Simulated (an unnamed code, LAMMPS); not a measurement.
# Structural relaxation of glassy 63GeO2-37Al2O3 (mol %) (112 atoms), part 2 of 2

Aim: bring glassy 63GeO2-37Al2O3 (mol %) (112 atoms) to a nearby minimum of the energy and see what moves.

unnamed code; Kohn-Sham DFT, PBE, PAW (set soft_2), plane waves.

The cell: 19 Ge, 22 Al and 71 O. The quench rate of 20 K/ps is orders of magnitude faster than experiment. The network of bonds at the start is that of the classical potential that made the cell. The Brillouin zone is sampled at Γ only, in a cell whose shortest periodic width is 11 Å.

So far, density (g/cm³): step 5 (distances and neighbours after relaxation) 3.52.

### 6. Single point at the relaxed geometry

One more single point at the end of the walk gives the fuller output and checks the residual forces.

The input, input.yaml:

```yaml
crystal:
  lattice:
    - [11.36008, 0.0, 0.0]
    - [0.0, 11.36008, 0.0]
    - [0.0, 0.0, 11.36008]
  atoms:
    - { symbol: Ge, position: [0.07004, 0.19239, 0.20503] }
    - { symbol: Ge, position: [0.08723, 0.78665, 0.0396] }
    - { symbol: Ge, position: [0.65215, 0.13572, 0.6771] }
    - { symbol: Ge, position: [0.49349, 0.51812, 0.10957] }
    - { symbol: Ge, position: [0.21824, 0.5497, 0.0503] }
    - { symbol: Ge, position: [0.11894, 0.47636, 0.30842] }
    - { symbol: Ge, position: [0.50424, 0.62942, 0.4811] }
    - { symbol: Ge, position: [0.64695, 0.6959, 0.24333] }
    - { symbol: Ge, position: [0.33249, 0.18854, 0.84746] }
    - { symbol: Ge, position: [0.69601, 0.92733, 0.46233] }
    - { symbol: Ge, position: [0.45827, 0.72113, 0.7695] }
    - { symbol: Ge, position: [0.94403, 0.97413, 0.37704] }
    - { symbol: Ge, position: [0.5865, 0.25706, 0.22463] }
    - { symbol: Ge, position: [0.19908, 0.82408, 0.69994] }
    - { symbol: Ge, position: [0.41803, 0.38878, 0.37731] }
    - { symbol: Ge, position: [0.63056, 0.94564, 0.88626] }
    - { symbol: Ge, position: [0.87721, 0.11879, 0.99472] }
    - { symbol: Ge, position: [0.24664, 0.9866, 0.18902] }
    - { symbol: Ge, position: [0.91555, 0.46528, 0.50591] }
    - { symbol: Al, position: [0.72961, 0.3729, 0.00996] }
    - { symbol: Al, position: [0.47871, 0.0853, 0.06473] }
    - { symbol: Al, position: [0.09792, 0.29579, 0.77305] }
    - { symbol: Al, position: [0.08042, 0.07323, 0.60659] }
    - { symbol: Al, position: [0.84087, 0.34155, 0.76084] }
    - { symbol: Al, position: [0.3625, 0.14813, 0.57457] }
    - { symbol: Al, position: [0.49344, 0.02408, 0.32858] }
    - { symbol: Al, position: [0.86728, 0.6143, 0.07855] }
    - { symbol: Al, position: [0.82308, 0.75232, 0.84084] }
    - { symbol: Al, position: [0.27181, 0.95821, 0.45855] }
    - { symbol: Al, position: [0.98604, 0.68265, 0.35676] }
    - { symbol: Al, position: [0.84159, 0.72586, 0.6069] }
    - { symbol: Al, position: [0.67476, 0.54997, 0.79904] }
    - { symbol: Al, position: [0.20981, 0.40671, 0.54472] }
    - { symbol: Al, position: [0.45581, 0.48057, 0.85964] }
    - { symbol: Al, position: [0.97329, 0.928, 0.80959] }
    - { symbol: Al, position: [0.99899, 0.36669, 0.00557] }
    - { symbol: Al, position: [0.25218, 0.68041, 0.46266] }
    - { symbol: Al, position: [0.21453, 0.56642, 0.71479] }
    - { symbol: Al, position: [0.82575, 0.44973, 0.25313] }
    - { symbol: Al, position: [0.71376, 0.97858, 0.17736] }
    - { symbol: Al, position: [0.47501, 0.35252, 0.65576] }
    - { symbol: O, position: [0.90376, 0.81963, 0.71659] }
    - { symbol: O, position: [0.56909, 0.89875, 0.37863] }
    - { symbol: O, position: [0.76998, 0.80133, 0.49768] }
    - { symbol: O, position: [0.94291, 0.0674, 0.86643] }
    - { symbol: O, position: [0.60131, 0.98738, 0.03939] }
    - { symbol: O, position: [0.92156, 0.63053, 0.50072] }
    - { symbol: O, position: [0.96503, 0.53933, 0.28237] }
    - { symbol: O, position: [0.12466, 0.69143, 0.72156] }
    - { symbol: O, position: [0.51023, 0.70109, 0.61761] }
    - { symbol: O, position: [0.80252, 0.64599, 0.94696] }
    - { symbol: O, position: [0.523, 0.66411, 0.14997] }
    - { symbol: O, position: [0.3391, 0.309, 0.56892] }
    - { symbol: O, position: [0.25785, 0.56135, 0.56308] }
    - { symbol: O, position: [0.58564, 0.44674, 0.00662] }
    - { symbol: O, position: [0.61201, 0.08582, 0.81944] }
    - { symbol: O, position: [0.00408, 0.103, 0.30935] }
    - { symbol: O, position: [0.87432, 0.44503, 0.07636] }
    - { symbol: O, position: [0.34975, 0.58107, 0.78816] }
    - { symbol: O, position: [0.96807, 0.33155, 0.85539] }
    - { symbol: O, position: [0.13522, 0.63878, 0.37279] }
    - { symbol: O, position: [0.33397, 0.82465, 0.77284] }
    - { symbol: O, position: [0.77074, 0.22746, 0.97531] }
    - { symbol: O, position: [0.37394, 0.08955, 0.95715] }
    - { symbol: O, position: [0.33901, 0.10505, 0.71906] }
    - { symbol: O, position: [0.38829, 0.67871, 0.3934] }
    - { symbol: O, position: [0.49069, 0.46586, 0.49651] }
    - { symbol: O, position: [0.71553, 0.34153, 0.19032] }
    - { symbol: O, position: [0.97619, 0.99437, 0.52473] }
    - { symbol: O, position: [0.78925, 0.99607, 0.34951] }
    - { symbol: O, position: [0.99683, 0.21347, 0.06349] }
    - { symbol: O, position: [0.81684, 0.40749, 0.4028] }
    - { symbol: O, position: [0.76148, 0.59114, 0.19915] }
    - { symbol: O, position: [0.40676, 0.04378, 0.45623] }
    - { symbol: O, position: [0.16104, 0.42117, 0.69974] }
    - { symbol: O, position: [0.71028, 0.82388, 0.19343] }
    - { symbol: O, position: [0.41403, 0.32836, 0.81174] }
    - { symbol: O, position: [0.77151, 0.22801, 0.6855] }
    [... 28 atom lines left out ...]
    - { symbol: O, position: [0.19202, 0.24054, 0.88063] }
    - { symbol: O, position: [0.63051, 0.63926, 0.38872] }
    - { symbol: O, position: [0.54644, 0.62313, 0.86728] }
    - { symbol: O, position: [0.84451, 0.02573, 0.11153] }
    - { symbol: O, position: [0.10836, 0.95276, 0.72149] }
    - { symbol: O, position: [0.97831, 0.8323, 0.32997] }
kpoints:
  mp_grid: { grid: [1, 1, 1] }
hamiltonian:
  xc: pbe
scf:
  occupations: { method: fixed }
output:
  forces: true
  stress: true
  populations: true
  dos:
    method: { smearing: { sigma: 0.15 } }
    de: 0.1
    projected: { site_lists: { Al: [Al], Ge: [Ge], O: [O] } }
  eigenvalues: true
  write_density: true
  write_potential: true
  volumetric_format: npy
```

Run with:

```bash
$ dft run input.yaml --threads 4 --pin off --max-ram 8192MiB --backend cpu --events-out ev --progress --plain --runs-dir out
```

It took 35 s on 4 threads of Arm Neoverse V2, shared host; peak memory 2.2 GiB; 2.3 min of CPU time.

Read from the output:

| Property | Result |
| --- | --- |
| free energy | -133781.5677 eV |
| free energy per atom | -1194.4783 eV/atom |
| SCF cycles | 9 |
| pressure | 0.08749 GPa |
| r.m.s. force component | 0.01005 eV/Å |
| longest force | 0.04732 eV/Å |
| Fermi energy | 4.203 eV |
| gap (highest filled to lowest empty level) | 2.365 eV |
| spilling of the projection | 0.006184 |

Löwdin charges by element and coordination (they lack the spilled electrons, 0.042 e an atom on average):

```
element  coordination  atoms  mean charge (e)  spread   least    most
     Al           all     22             1.35   0.023    1.29    1.40
     Al             4     14             1.36  0.0129    1.35    1.40
     Al             5      7             1.34  0.0158    1.32    1.37
     Al             6      1             1.29       0    1.29    1.29
     Ge           all     19             1.57  0.0183    1.53    1.61
     Ge             4     17             1.58  0.0156    1.54    1.61
     Ge             5      1             1.56       0    1.56    1.56
     Ge             6      1             1.53       0    1.53    1.53
      O           all     71           -0.773  0.0494  -0.878  -0.684
      O             2     38           -0.762  0.0434  -0.878  -0.684
      O             3     32           -0.786  0.0534  -0.876  -0.688
      O             4      1           -0.802       0  -0.802  -0.802
```

Density of states as counts of states in windows of 1 eV (from the Fermi level), total and the larger projections:

```
from (eV)  to (eV)  total   O p  Ge p  Ge s
      -10       -9    4.3   2.4   0.1   1.5
       -9       -8   12.7   7.3   0.4   3.7
       -8       -7   14.7   8.9   0.5   3.3
       -7       -6   19.0  13.3   1.3   1.3
       -6       -5   41.1  30.6   4.4   0.5
       -5       -4   51.5  40.0   5.1   0.3
       -4       -3   58.2  48.1   3.4   0.3
       -3       -2   70.7  63.6   1.9   0.2
       -2       -1   93.7  88.7   1.1   0.1
       -1        0   58.4  56.1   0.4   0.1
        0        1    1.8   1.8   0.0   0.0
        1        2    0.0   0.0   0.0   0.0
        2        3    2.0   0.3   0.1   0.8
        3        4    5.3   1.5   0.4   2.0
        4        5   14.2   4.0   1.3   5.0
```

With fixed occupations the program's Fermi level is the highest filled level; weight inside the gap is the broadening of levels at its edges.

Between -26 and -10 eV lie 332 more states.

The levels nearest the highest filled one (over half full), pooled over k-points and spins:

```
level less the highest filled one (eV)  occupation
                                -0.306           2
                                -0.197           2
                                -0.164           2
                                -0.116           2
                               -0.0652           2
                                     0           2
                                  2.36           0
                                  3.50           0
                                  3.72           0
                                  4.05           0
                                  4.08           0
                                  4.18           0
```

Valence density in the ac plane at fractional y = 0.460, with atoms of Ge and Al and O within 0.2 Å of it. It is the smooth field of the valence electrons, not physical close to the nuclei.

Values in e/Å³, 13 rows by 16 columns, each cell a mean:
```
 0  3  3  0  0  1  1  0  1  2  1  0  0  0  0  0
 0  0  0  0  0  0  0  0  0  0  0  2  3  0  0  0
 0  0  0  0  0  0  0  0  1  1  0  1  1  0  0  0
 0  0  2  1  0  0  0  0  3  4  0  0  0  0  1  0
 0  0  1  1  0  0  0  0  1  1  0  0  0  2  4  1
 0  0  0  0  0  0  0  1  1  0  0  0  0  0  3  1
 1  2  0  0  0  0  0  4  4  0  0  0  0  1 15  6
 1  1  0  0  1  0  0  1  1  0  0  0  1  1  1  0
 0  6  7  1  1  0  0  0  0  0  0  0  0  1  0  0
 0  3  4  1  0  0  0  3  2  0  0  0  0  0  0  0
 0  0  0  1  0  0  0  1  1  0  0  0  0  0  0  0
 0  0  0  0  0  0  0  1  1  0  0  0  0  2  3  0
 0  2  2  0  0  1  2  0  1  4  1  0  0  2  2  0
```
Columns run along a (11.4 Å), rows up along c (11.4 Å). Atoms in or near the plane, at fractional coordinates: Ge at (0.12, 0.31), Ge at (0.92, 0.51), Al at (0.83, 0.25), O at (0.59, 0.01), O at (0.87, 0.08), O at (0.49, 0.50), O at (0.56, 0.73), O at (0.89, 0.65), O at (0.11, 0.98).

Electrostatic potential energy in the ac plane at fractional y = 0.460, with atoms of Ge and Al and O within 0.2 Å of it. With pseudopotentials it is smooth inside the atoms' cores, unlike the true potential.

Ten even steps from '_' (-34 eV) to '@' (11 eV), each cell a mean:
```
%%##::____==%%%%@@@@%%****##%%%%%%**::::**%%%%##%%%%@@@@@@@@%%%%
@@@@##==++%%@@@@@@@@@@%%%%**++++**%%%%%%@@@@@@%%%%@@@@@@@@@@@@@@
@@@@@@@@@@@@@@@@@@@@@@%%**==**++++##%%@@@@@@%%--::++@@@@@@@@@@@@
@@@@@@@@@@@@@@@@@@@@@@%%**++****++**%%%%%%%%##..__==@@@@@@@@@@@@
@@@@@@@@@@@@@@@@@@@@@@%%##++++++**##%%%%%%####****%%@@@@@@@@@@@@
@@@@@@@@%%%%%%%%@@@@@@@@@@%%##%%**::..==%%%%%%%%%%@@@@@@@@@@@@@@
@@@@@@%%==::==%%%%@@@@@@@@@@%%%%==____..##@@@@@@@@@@@@%%##%%@@@@
@@@@@@@@==..==%%%%@@@@@@@@%%%%%%##==--**@@@@@@@@@@@@%%--..::##@@
@@@@@@@@%%####%%%%%%@@@@@@%%%%%%%%@@@@@@@@@@@@@@@@@@%%::____**@@
@@@@@@@@%%##**++**%%@@@@@@@@@@@@@@@@@@@@@@@@@@@@@@@@@@**--==**%%
%%@@@@@@##++++++++##@@@@@@@@%%++++%%@@@@@@@@@@@@@@@@%%++::..::==
******##%%**++++**%%@@@@@@@@--____--@@@@@@@@@@@@@@@@##--______::
**::..--%%######%%%%@@@@%%%%--____==@@@@@@@@@@@@@@@@%%==..__..--
%%++--++%%%%%%%%%%%%%%%%##******##@@@@@@@@@@@@@@@@##++****++++##
%%%%**++++**%%%%**##%%##++--==**%%@@@@@@@@@@@@@@@@**==**%%%%%%%%
%%**--..__::**%%%%%%%%##**==++##%%@@@@@@@@@@@@@@%%%%####%%@@@@@@
%%++..____..++%%@@@@@@%%%%####**##@@@@@@@@@@@@%%**++++++**%%%%%%
%%##--....--**%%@@@@@@@@@@%%==__..**@@@@@@@@@@%%++++##**++##%%%%
@@%%##****##%%##%%@@@@@@@@@@==____++@@@@@@@@@@%%**++**++++##%%@@
@@@@@@@@@@@@%%%%%%@@@@@@@@%%##++++##%%@@@@@@@@@@%%**++**##%%@@@@
@@@@@@@@@@@@@@%%@@@@@@@@@@##++----++##%%@@@@@@@@%%%%%%****%%@@@@
@@@@@@@@@@%%%%##%%%%@@@@%%##==::::==##%%@@@@%%%%%%%%++____::%%@@
%%%%%%%%%%%%##**##%%%%##**####++++++----##%%%%####%%**____--##%%
####==....**####%%%%##--::**%%%%##--____--%%##**##%%%%##**%%%%##
```
Columns run along a (11.4 Å; values clipped at the 3rd and 97th percentile), rows up along c (11.4 Å). Atoms in or near the plane, at fractional coordinates: Ge at (0.12, 0.31), Ge at (0.92, 0.51), Al at (0.83, 0.25), O at (0.59, 0.01), O at (0.87, 0.08), O at (0.49, 0.50), O at (0.56, 0.73), O at (0.89, 0.65), O at (0.11, 0.98).

Mean Löwdin charges: Al +1.35, Ge +1.57, O -0.77 e (they miss 0.62 % of the electrons, so they add up to more than the cell's charge). The largest share in the top eV of filled states is O p (97 % of the projected weight), and in the lowest eV of empty states Ge s (39 % of the projected weight).

Local excerpt of 15 atoms (numbers count through the whole input) about O58, which has 4 bonded neighbours where the commonest count for O is 2; x, y, z are measured from there.

```
atom      x      y      z  distance (Å)  bonds  Löwdin charge (e)
 O58   0.00   0.00   0.00          0.00      4              -0.80
Al36   1.42  -0.89  -0.80          1.86      4               1.36
Al27  -0.08   1.92   0.02          1.92      4               1.36
Al20  -1.64  -0.82  -0.75          1.99      5               1.32
Al39  -0.55   0.05   2.01          2.08      5               1.32
 O68  -1.80  -1.18   1.29          2.51      3              -0.73
 O73  -1.28   1.66   1.39          2.52      3              -0.80
 O48   1.03   1.07   2.34          2.77      3              -0.78
 O51  -0.82   2.28  -1.47          2.84      2              -0.86
O106  -1.39  -0.21  -2.48          2.85      3              -0.85
O100   2.69   0.28  -1.11          2.92      2              -0.78
 O79   2.14  -1.13   1.71          2.96      2              -0.73
 O63  -1.18  -2.47  -1.15          2.97      2              -0.79
 O71   1.39  -2.63  -0.15          2.98      3              -0.73
 O60   1.07  -1.29  -2.51          3.02      3              -0.86
```

The column of bonds counts only the pairs O-Al within 2.38 Å, O-Ge within 2.23 Å; other neighbours, such as metal atoms beside each other in a compound, aren't counted, and periodic images can show an atom twice.

### 7. Other settings

Changed here: scf.initial_density.chi_scale = 0.0, scf.mixing.algorithm = "msr1", scf.mixing.beta = 0.1 and scf.mixing.preconditioner = "local_kerker".

The input, input.yaml:

```yaml
crystal:
  lattice:
    - [11.36008, 0.0, 0.0]
    - [0.0, 11.36008, 0.0]
    - [0.0, 0.0, 11.36008]
  atoms:
    [... the 112 atom lines of step 3 ...]
kpoints:
  mp_grid: { grid: [1, 1, 1] }
hamiltonian:
  xc: pbe
scf:
  occupations: { method: fixed }
  initial_density: { chi_scale: 0.0 }
  mixing: { preconditioner: local_kerker, algorithm: msr1, beta: 0.1 }
output:
  forces: true
  stress: true
  populations: intrinsic
  dos:
    method: { smearing: { sigma: 0.1 } }
    de: 0.1
    projected: { site_lists: { Al: [Al], Ge: [Ge], O: [O] } }
  eigenvalues: true
```

The job ended after 39 s (4 threads; peak memory 2.2 GiB).

Geometry and reference: those of the single point at the start.

Forces differ from those of the single point at the start by 0.033 meV/Å r.m.s., 0.0027 % of their size. It took 1.2 times the reference's time (shared host, so rough).

### 8. What came out

```json
{
 "energy change in the relaxation": "-114.2 meV/atom",
 "r.m.s. displacement": "0.385 Å",
 "largest displacement": "0.834 Å",
 "free energy per atom": "-1194.4783 eV/atom",
 "pressure": "0.08749 GPa",
 "r.m.s. force component": "0.01005 eV/Å",
 "gap (highest filled to lowest empty level)": "2.365 eV",
 "wall time of the 4 DFT runs": "8.1 min"
}
```

**Reading.** Relaxation lowers the energy by 114 meV/atom and moves atoms by 0.39 Å r.m.s.; the r.m.s. force component goes from 1.2 to 0.010 eV/Å, the pressure goes from 10 to 0.087 GPa, and the gap from 1.62 to 2.36 eV. By the final cutoffs 2 of 168 bonded pairs parted and 10 joined. From the first step to the last the energy fell by 12.787 eV, and the largest move was 0.83 Å (O69, with 2 other atoms within 2 % of it). The O-Al bonds go from 1.779 Å (spread 0.119) to 1.842 Å (spread 0.118), and their number from 90 to 97. Counting bonds as in the table, 64 % of Al atoms have 4, 89 % of Ge atoms have 4 and 54 % of O atoms have 2 bonded neighbours. 54 % of the oxygens bridge two formers (Ge and Al) and 0 % are non-bridging; 45 % join three; 1 % join four. Between filled and empty levels lie 2.36 eV (at Γ alone); a semilocal functional tends to put such gaps too low. In a disordered cell it changes from sample to sample, and tail or defect levels can set it.

What to keep in mind: The starting topology of bonds comes from the classical model; in DFT 2 of its 168 bonded pairs passed out of the cutoffs and 10 came within them.

[Logs are printed without paths, hosts, clocks, repeated set-up lines and the standing remarks that a program may print on its own settings, such as how far it seeks lower states.]

[Hosts, paths, dates, database ids (printed as entryN), source tags and the programs' standing remarks are cut or masked in the printed files.]
